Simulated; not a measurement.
# Dielectric response of CaTiO3 (001), TiO2 faces films, part 3 of 4

Wanted: ε of perovskite CaTiO3 (001), TiO2 faces by finite fields on slabs, and the band edges against the vacuum where run.

Plane-wave DFT, PBEsol, built-in PAW.

So far, gap on the k-mesh (eV): step 2 (relaxation, 13 atoms, units 2) 1.48; step 3 (applied field, field 0.1 V/Å) 1.43; step 4 (applied field, field -0.1 V/Å) 1.43; step 6 (field 0.03 V/Å, other threshold, other force threshold) 1.48; step 7 (field -0.03 V/Å, other threshold, other force threshold) 1.48.

## 9. Relaxing the slab, 18 atoms, units 3

This step: plane-wave DFT, PBEsol, built-in PAW.

System of this step: CaTiO3 (001), TiO2 faces, 3 units. The cell holds 18 atoms: 4 Ti, 11 O and 3 Ca. Cell: a = 3.830 Å, b = 3.830 Å, c = 29.490 Å, α = 90.0°, β = 90.0°, γ = 90.0°. It derives from CaTiO3 (perovskite CaTiO3). Vacuum lies along c.

The next thickness, treated alike, so that differences show the interior and the faces cancel.

input.yaml

```yaml
crystal:
  lattice:
    - [3.83, 0.0, 0.0]
    - [0.0, 3.83, 0.0]
    - [0.0, 0.0, 29.49]
  atoms:
    - { symbol: Ti, position: [0.5, 0.5, 0.3051881994] }
    - { symbol: O, position: [0.0, 0.5, 0.3051881994] }
    - { symbol: O, position: [0.5, 0.0, 0.3051881994] }
    - { symbol: Ca, position: [0.0, 0.0, 0.3701254663] }
    - { symbol: O, position: [0.5, 0.5, 0.3701254663] }
    - { symbol: Ti, position: [0.5, 0.5, 0.4350627331] }
    - { symbol: O, position: [0.0, 0.5, 0.4350627331] }
    - { symbol: O, position: [0.5, 0.0, 0.4350627331] }
    - { symbol: Ca, position: [0.0, 0.0, 0.5] }
    - { symbol: O, position: [0.5, 0.5, 0.5] }
    - { symbol: Ti, position: [0.5, 0.5, 0.5649372669] }
    - { symbol: O, position: [0.0, 0.5, 0.5649372669] }
    - { symbol: O, position: [0.5, 0.0, 0.5649372669] }
    - { symbol: Ca, position: [0.0, 0.0, 0.6298745337] }
    - { symbol: O, position: [0.5, 0.5, 0.6298745337] }
    - { symbol: Ti, position: [0.5, 0.5, 0.6948118006] }
    - { symbol: O, position: [0.0, 0.5, 0.6948118006] }
    - { symbol: O, position: [0.5, 0.0, 0.6948118006] }
kpoints:
  mp_grid: { grid: [8, 8, 1] }
hamiltonian:
  xc: pbesol
scf:
  occupations: { method: fixed }
  convergence: { dr2_threshold: 1.0e-09 }
efield:
  axis: 3
  dipole_correction: true
  ramp_position: 0.97
  ramp_width: 0.06
relax:
  f_tol: 0.003
  max_steps: 100
output:
  eigenvalues: true
  write_potential: true
  write_density: true
  volumetric_format: npy
  elf: true
```

Command:

```console
dft run input.yaml --threads 4 --pin off --max-ram 12288MiB --backend cpu --events-out ev --progress --plain --runs-dir out
```

Numbers of over 12 decimals in the logs are rounded to 6 here.

The program printed:

```text
[...]
Crystal: 18 atoms, lattice volume = 432.586 Å³
Basis set: ecut = 420 eV, 8443 PW (Γ), exchange–correlation on 54×54×400 points (8 copies of the dense FFT grid, shifted against one another)
Bands: 90, of which v1, the nominal top of the filled ones, is band 72 counted from 1 (71 counted from 0)
Symmetry: 8 space group operations
k-points: 15 of 64
[...]
- { symbol: Ti, position: [0.500000, 0.500000, 0.564330] }
    - { symbol: O, position: [0, 0.500000, 0.564838] }
    - { symbol: O, position: [0.500000, 0.0, 0.564838] }
    - { symbol: Ca, position: [0, 0.0, 0.638200] }
    - { symbol: O, position: [0.500000, 0.500000, 0.631112] }
    - { symbol: Ti, position: [0.500000, 0.500000, 0.692145] }
    - { symbol: O, position: [0, 0.500000, 0.694879] }
    - { symbol: O, position: [0.500000, 0.0, 0.694879] }
[key lines of the parts left out:]
SCF converged after 9 iterations
Free energy (F): -21473.264283 eV
Fermi energy:    1.674352 eV
Dipole field:    D = -0.000000 V/Å  (p = -0.000000 e·Å, saw-weighted, corrected)
Work function:   Φ+ = 5.2520 eV   Φ− = 5.2520 eV
```

It took 2.4 min on 4 threads of Arm Neoverse V1, shared host; peak memory 1.3 GiB; 9.5 min of CPU time.

The steps of the relaxation:

```
step  energy less that of the first step (eV)  largest force component (eV/Å)
   1                                   0.0000                          1.8106
   2                                  -0.2334                          2.0519
   3                                   0.1417                          4.7572
   4                                  -0.3742                          0.1122
   5                                  -0.3757                          0.0310
   6                                  -0.3759                          0.0017
```

Relaxation step 3 was tried and not accepted.

The run keeps the 8 symmetry operations that it works with, so distortions that break them were not tested.

The atoms that moved most (Å):

```
atom     dx     dy      dz  length
Ca14  0.000  0.000   0.246   0.246
 Ca4  0.000  0.000  -0.246   0.246
 Ti1  0.000  0.000   0.079   0.079
Ti16  0.000  0.000  -0.079   0.079
  O5  0.000  0.000  -0.036   0.036
 O15  0.000  0.000   0.036   0.036
 Ti6  0.000  0.000   0.018   0.018
Ti11  0.000  0.000  -0.018   0.018
```

The relaxation took 6 steps and lowered the energy by 0.38 eV; the largest force on the free atoms ends at 0.0017 eV/Å.

The gap is 1.55 eV, with the valence edge 5.25 eV and the conduction edge 3.70 eV under the upper vacuum level.

## 10. Atoms held, 18 atoms, units 3, field 0.1 V/Å

input.yaml

```yaml
crystal:
  lattice:
    - [3.83, 0.0, 0.0]
    - [0.0, 3.83, 0.0]
    - [0.0, 0.0, 29.49]
  atoms:
    - { symbol: Ti, position: [0.5, 0.5, 0.3078548051] }
    - { symbol: O, position: [0.0, 0.5, 0.3051213823] }
    - { symbol: O, position: [0.5, 0.0, 0.3051213823] }
    - { symbol: Ca, position: [0.0, 0.0, 0.3617997833] }
    - { symbol: O, position: [0.5, 0.5, 0.3688880316] }
    - { symbol: Ti, position: [0.5, 0.5, 0.4356700609] }
    - { symbol: O, position: [0.0, 0.5, 0.4351622355] }
    - { symbol: O, position: [0.5, 0.0, 0.4351622355] }
    - { symbol: Ca, position: [0.0, 0.0, 0.5000000013] }
    - { symbol: O, position: [0.5, 0.5, 0.5] }
    - { symbol: Ti, position: [0.5, 0.5, 0.5643299398] }
    - { symbol: O, position: [0.0, 0.5, 0.5648377639] }
    - { symbol: O, position: [0.5, 0.0, 0.5648377639] }
    - { symbol: Ca, position: [0.0, 0.0, 0.6382002179] }
    - { symbol: O, position: [0.5, 0.5, 0.6311119675] }
    - { symbol: Ti, position: [0.5, 0.5, 0.692145195] }
    - { symbol: O, position: [0.0, 0.5, 0.6948786171] }
    - { symbol: O, position: [0.5, 0.0, 0.6948786171] }
kpoints:
  mp_grid: { grid: [8, 8, 1] }
hamiltonian:
  xc: pbesol
scf:
  occupations: { method: fixed }
  convergence: { dr2_threshold: 1.0e-10 }
efield:
  axis: 3
  dipole_correction: true
  ramp_position: 0.97
  ramp_width: 0.06
  amplitude: 0.1
output:
  write_potential: true
  write_density: true
  volumetric_format: npy
```

The program printed:

```text
[...]
Crystal: 18 atoms, lattice volume = 432.586 Å³
Basis set: ecut = 420 eV, 8443 PW (Γ)
Bands: 90, of which v1, the nominal top of the filled ones, is band 72 counted from 1 (71 counted from 0)
Symmetry: 8 space group operations
k-points: 15 of 64
[...]
k-point 0: bands = [... 68 lower, 0.8737, 0.8737, 1.0449, 1.0449, 3.2211, 3.2211, 3.2414, 3.3294, ... 14 higher]
  k-point 1: bands = [... 68 lower, 0.6081, 0.6683, 0.6952, 0.8010, 3.2342, 3.5660, 3.6368, 3.6972, ... 14 higher]
  k-point 2: bands = [... 68 lower, 0.3459, 0.4245, 0.4442, 0.5504, 3.2879, 3.8790, 4.2947, 4.4157, ... 14 higher]
  k-point 14: bands = [... 68 lower, 1.4476, 1.5301, 1.5803, 1.7680, 5.3202, 5.3202, 5.4784, 5.4784, ... 14 higher]
[key lines of the parts left out:]
SCF converged after 16 iterations
Free energy (F): -21473.269088 eV
Fermi energy:    1.767969 eV
Dipole field:    D = 0.039126 V/Å  (p = 0.093535 e·Å, saw-weighted, corrected)
```

Elapsed: 34 s, on 4 threads; peak memory 1.4 GiB.

The dipole is 0.0935 e·Å, and the gap on the mesh 1.453 eV.

## 11. Single point, 18 atoms, units 3, field -0.1 V/Å

Edit input.yaml of step 10 so:

```diff
@@ -36,3 +36,3 @@
   ramp_width: 0.06
-  amplitude: 0.1
+  amplitude: -0.1
 output:
```

The program printed:

```text
[...]
Crystal: 18 atoms, lattice volume = 432.586 Å³
Basis set: ecut = 420 eV, 8443 PW (Γ)
Bands: 90, of which v1, the nominal top of the filled ones, is band 72 counted from 1 (71 counted from 0)
Symmetry: 8 space group operations
k-points: 15 of 64
[...]
k-point 0: bands = [... 68 lower, 0.8737, 0.8737, 1.0449, 1.0449, 3.2211, 3.2211, 3.2414, 3.3294, ... 14 higher]
  k-point 1: bands = [... 68 lower, 0.6081, 0.6683, 0.6952, 0.8010, 3.2342, 3.5660, 3.6368, 3.6972, ... 14 higher]
  k-point 2: bands = [... 68 lower, 0.3459, 0.4245, 0.4442, 0.5504, 3.2879, 3.8790, 4.2947, 4.4156, ... 14 higher]
  k-point 14: bands = [... 68 lower, 1.4476, 1.5301, 1.5803, 1.7680, 5.3202, 5.3202, 5.4784, 5.4784, ... 14 higher]
[key lines of the parts left out:]
SCF converged after 17 iterations
Free energy (F): -21473.269088 eV
Fermi energy:    1.767974 eV
Dipole field:    D = -0.039127 V/Å  (p = -0.093538 e·Å, saw-weighted, corrected)
```

It took 34 s on 4 threads; peak memory 1.4 GiB; 2.3 min of CPU time.

The dipole is -0.0935 e·Å, and the gap on the mesh 1.453 eV.

## 12. Response with the atoms held, 18 atoms, units 3

This step: plane-wave DFT, PBEsol, built-in PAW; response to a field along the normal, atoms held.

Local field over the applied field, running mean. From the potentials at -0.1 and 0.1 V/Å; running mean over 3.83 Å, taken twice. Table of local field over applied field by z:

```
z (Å)  local field over applied field
    5                           0.963
    6                           0.877
    7                           0.733
    8                           0.547
    9                           0.371
   10                           0.251
   11                           0.190
   12                           0.173
   13                           0.169
   14                           0.166
   15                           0.166
   16                           0.168
   17                           0.171
   18                           0.178
   19                           0.214
   20                           0.305
   21                           0.456
   22                           0.645
   23                           0.813
   24                           0.928
   25                           0.964
```

The induced dipole is that of a conductor 11.54 Å thick.

## 13. Relaxation, 28 atoms, units 5

This step: plane-wave DFT, PBEsol, built-in PAW.

System of this step: CaTiO3 (001), TiO2 faces, 5 units. The cell holds 28 atoms: 6 Ti, 17 O and 5 Ca. Cell: a = 3.830 Å, b = 3.830 Å, c = 37.150 Å, α = 90.0°, β = 90.0°, γ = 90.0°. It derives from CaTiO3 (perovskite CaTiO3). Vacuum lies along c.

The next thickness, treated alike, so that differences show the interior and the faces cancel.

input.yaml

```yaml
crystal:
  lattice:
    - [3.83, 0.0, 0.0]
    - [0.0, 3.83, 0.0]
    - [0.0, 0.0, 37.15]
  atoms:
    - { symbol: Ti, position: [0.5, 0.5, 0.2422611036] }
    - { symbol: O, position: [0.0, 0.5, 0.2422611036] }
    - { symbol: O, position: [0.5, 0.0, 0.2422611036] }
    - { symbol: Ca, position: [0.0, 0.0, 0.2938088829] }
    - { symbol: O, position: [0.5, 0.5, 0.2938088829] }
    - { symbol: Ti, position: [0.5, 0.5, 0.3453566622] }
    - { symbol: O, position: [0.0, 0.5, 0.3453566622] }
    - { symbol: O, position: [0.5, 0.0, 0.3453566622] }
    - { symbol: Ca, position: [0.0, 0.0, 0.3969044415] }
    - { symbol: O, position: [0.5, 0.5, 0.3969044415] }
    - { symbol: Ti, position: [0.5, 0.5, 0.4484522207] }
    - { symbol: O, position: [0.0, 0.5, 0.4484522207] }
    - { symbol: O, position: [0.5, 0.0, 0.4484522207] }
    - { symbol: Ca, position: [0.0, 0.0, 0.5] }
    - { symbol: O, position: [0.5, 0.5, 0.5] }
    - { symbol: Ti, position: [0.5, 0.5, 0.5515477793] }
    - { symbol: O, position: [0.0, 0.5, 0.5515477793] }
    - { symbol: O, position: [0.5, 0.0, 0.5515477793] }
    - { symbol: Ca, position: [0.0, 0.0, 0.6030955585] }
    - { symbol: O, position: [0.5, 0.5, 0.6030955585] }
    - { symbol: Ti, position: [0.5, 0.5, 0.6546433378] }
    - { symbol: O, position: [0.0, 0.5, 0.6546433378] }
    - { symbol: O, position: [0.5, 0.0, 0.6546433378] }
    - { symbol: Ca, position: [0.0, 0.0, 0.7061911171] }
    - { symbol: O, position: [0.5, 0.5, 0.7061911171] }
    - { symbol: Ti, position: [0.5, 0.5, 0.7577388964] }
    - { symbol: O, position: [0.0, 0.5, 0.7577388964] }
    - { symbol: O, position: [0.5, 0.0, 0.7577388964] }
kpoints:
  mp_grid: { grid: [8, 8, 1] }
hamiltonian:
  xc: pbesol
scf:
  occupations: { method: fixed }
  convergence: { dr2_threshold: 1.0e-09 }
efield:
  axis: 3
  dipole_correction: true
  ramp_position: 0.97
  ramp_width: 0.06
relax:
  f_tol: 0.003
  max_steps: 100
output:
  eigenvalues: true
  dos: { projected: true, e_range: [-7, 7] }
  write_potential: true
  write_density: true
  volumetric_format: npy
checkpoint:
  write: rel5.run
  compress: false
  write_wavefunctions: false
```

The program printed:

```text
[...]
Crystal: 28 atoms, lattice volume = 544.950 Å³
Basis set: ecut = 420 eV, 10637 PW (Γ), exchange–correlation on 54×54×500 points (8 copies of the dense FFT grid, shifted against one another)
Bands: 140, of which v1, the nominal top of the filled ones, is band 112 counted from 1 (111 counted from 0)
Symmetry: 8 space group operations
k-points: 15 of 64
[...]
- { symbol: Ti, position: [0.500000, 0.500000, 0.654410] }
[...]
- { symbol: O, position: [0.500000, 0.0, 0.655010] }
    - { symbol: Ca, position: [0, 0.0, 0.713740] }
    - { symbol: O, position: [0.500000, 0.500000, 0.707731] }
    - { symbol: Ti, position: [0.500000, 0.500000, 0.756142] }
    - { symbol: O, position: [0, 0.500000, 0.758388] }
    - { symbol: O, position: [0.500000, 0.0, 0.758388] }
[key lines of the parts left out:]
SCF converged after 10 iterations
Free energy (F): -33390.079921 eV
Fermi energy:    3.349840 eV
Dipole field:    D = 0.000000 V/Å  (p = 0.000000 e·Å, saw-weighted, corrected)
Work function:   Φ+ = 5.2860 eV   Φ− = 5.2859 eV
```

Run time: 7.5 min. Hardware: 4 threads; peak memory 2.2 GiB.

Relaxation path:

```
step  energy less that of the first step (eV)  largest force component (eV/Å)
   1                                   0.0000                          1.8096
   2                                  -0.2423                          1.9909
   3                                   0.1156                          4.6786
   4                                  -0.3924                          0.2379
   5                                  -0.3970                          0.0834
   6                                  -0.3983                          0.0717
   7                                  -0.3987                          0.0018
```

Relaxation step 3 was tried and not accepted.

The run keeps the 8 symmetry operations that it works with, so distortions that break them were not tested.

The atoms that moved most (Å):

```
atom     dx     dy      dz  length
 Ca4  0.000  0.000  -0.280   0.280
Ca24  0.000  0.000   0.280   0.280
 Ca9  0.000  0.000  -0.079   0.079
Ca19  0.000  0.000   0.079   0.079
Ti26  0.000  0.000  -0.059   0.059
 Ti1  0.000  0.000   0.059   0.059
 O25  0.000  0.000   0.057   0.057
  O5  0.000  0.000  -0.057   0.057
```

Running mean over 3.83 Å of the planar mean; the ramp of the sawtooth is left out. The electron's electrostatic potential energy less the highest filled level by z:

```
z (Å)  electron's electrostatic potential energy less the highest filled level (eV)
    4                                                                          5.29
    5                                                                          5.28
    6                                                                          5.19
    7                                                                          3.12
    8                                                                        -0.152
    9                                                                         -3.31
   10                                                                         -5.05
   11                                                                         -5.30
   12                                                                         -5.02
   13                                                                         -4.79
   14                                                                         -5.21
   15                                                                         -5.26
   16                                                                         -5.16
   17                                                                         -5.08
   18                                                                         -5.24
   19                                                                         -5.23
   20                                                                         -5.12
   21                                                                         -5.11
   22                                                                         -5.26
   23                                                                         -5.23
   24                                                                         -4.88
   25                                                                         -4.92
   26                                                                         -5.30
   27                                                                         -5.12
   28                                                                         -3.82
   29                                                                        -0.464
   30                                                                          2.47
   31                                                                          5.13
   32                                                                          5.28
   33                                                                          5.29
```

The relaxation took 7 steps and lowered the energy by 0.40 eV; the largest force on the free atoms ends at 0.0018 eV/Å.

The gap is 1.56 eV, with the valence edge 5.29 eV and the conduction edge 3.72 eV under the upper vacuum level.

## 14. Single point, 28 atoms, units 5, field 0.1 V/Å

input.yaml

```yaml
crystal:
  lattice:
    - [3.83, 0.0, 0.0]
    - [0.0, 3.83, 0.0]
    - [0.0, 0.0, 37.15]
  atoms:
    - { symbol: Ti, position: [0.5, 0.5, 0.2438579671] }
    - { symbol: O, position: [0.0, 0.5, 0.2416117536] }
    - { symbol: O, position: [0.5, 0.0, 0.2416117536] }
    - { symbol: Ca, position: [0.0, 0.0, 0.2862598468] }
    - { symbol: O, position: [0.5, 0.5, 0.2922691082] }
    - { symbol: Ti, position: [0.5, 0.5, 0.3455901112] }
    - { symbol: O, position: [0.0, 0.5, 0.3449903494] }
    - { symbol: O, position: [0.5, 0.0, 0.3449903494] }
    - { symbol: Ca, position: [0.0, 0.0, 0.3947836372] }
    - { symbol: O, position: [0.5, 0.5, 0.3963491816] }
    - { symbol: Ti, position: [0.5, 0.5, 0.4484263744] }
    - { symbol: O, position: [0.0, 0.5, 0.4482753634] }
    - { symbol: O, position: [0.5, 0.0, 0.4482753634] }
    - { symbol: Ca, position: [0.0, 0.0, 0.4999999997] }
    - { symbol: O, position: [0.5, 0.5, 0.5000000004] }
    - { symbol: Ti, position: [0.5, 0.5, 0.551573626] }
    - { symbol: O, position: [0.0, 0.5, 0.5517246373] }
    - { symbol: O, position: [0.5, 0.0, 0.5517246373] }
    - { symbol: Ca, position: [0.0, 0.0, 0.6052163621] }
    - { symbol: O, position: [0.5, 0.5, 0.6036508184] }
    - { symbol: Ti, position: [0.5, 0.5, 0.6544098891] }
    - { symbol: O, position: [0.0, 0.5, 0.6550096506] }
    - { symbol: O, position: [0.5, 0.0, 0.6550096506] }
    - { symbol: Ca, position: [0.0, 0.0, 0.7137401525] }
    - { symbol: O, position: [0.5, 0.5, 0.7077308919] }
    - { symbol: Ti, position: [0.5, 0.5, 0.7561420329] }
    - { symbol: O, position: [0.0, 0.5, 0.7583882461] }
    - { symbol: O, position: [0.5, 0.0, 0.7583882461] }
kpoints:
  mp_grid: { grid: [8, 8, 1] }
hamiltonian:
  xc: pbesol
scf:
  occupations: { method: fixed }
  convergence: { dr2_threshold: 1.0e-10 }
efield:
  axis: 3
  dipole_correction: true
  ramp_position: 0.97
  ramp_width: 0.06
  amplitude: 0.1
output:
  write_potential: true
  write_density: true
  volumetric_format: npy
```

The program printed:

```text
[...]
Crystal: 28 atoms, lattice volume = 544.950 Å³
Basis set: ecut = 420 eV, 10637 PW (Γ)
Bands: 140, of which v1, the nominal top of the filled ones, is band 112 counted from 1 (111 counted from 0)
Symmetry: 8 space group operations
k-points: 15 of 64
[...]
k-point 0: bands = [... 108 lower, 2.5808, 2.5808, 2.7903, 2.7903, 4.8630, 4.8913, 4.8913, 4.9414, ... 24 higher]
  k-point 1: bands = [... 108 lower, 2.2945, 2.4086, 2.4420, 2.5477, 4.9095, 5.2212, 5.2401, 5.2572, ... 24 higher]
  k-point 2: bands = [... 108 lower, 2.1301, 2.2304, 2.2323, 2.3168, 4.9710, 5.2864, 5.7357, 5.9451, ... 24 higher]
  k-point 14: bands = [... 108 lower, 3.0707, 3.1924, 3.2150, 3.5073, 6.9783, 6.9783, 7.1174, 7.1174, ... 24 higher]
[key lines of the parts left out:]
SCF converged after 17 iterations
Free energy (F): -33390.088362 eV
Fermi energy:    3.507275 eV
Dipole field:    D = 0.048419 V/Å  (p = 0.145818 e·Å, saw-weighted, corrected)
```

It took 87 s on 4 threads; peak memory 2.3 GiB.

The dipole is 0.146 e·Å, and the gap on the mesh 1.356 eV.

(Continued in part 4 of 4.)

[Logs are printed without paths, hosts, clocks, repeated set-up lines and the standing remarks that a program may print on its own settings, such as how far it seeks lower states.]

[Hosts, paths, dates, database ids (printed as entryN), source tags and the programs' standing remarks are cut or masked in the printed files.]

[Maps of the electrostatic potential energy from the program leave out the sawtooth potential of an applied field or a dipole correction, so their vacuum need not be flat; planar profiles and work functions include it.]
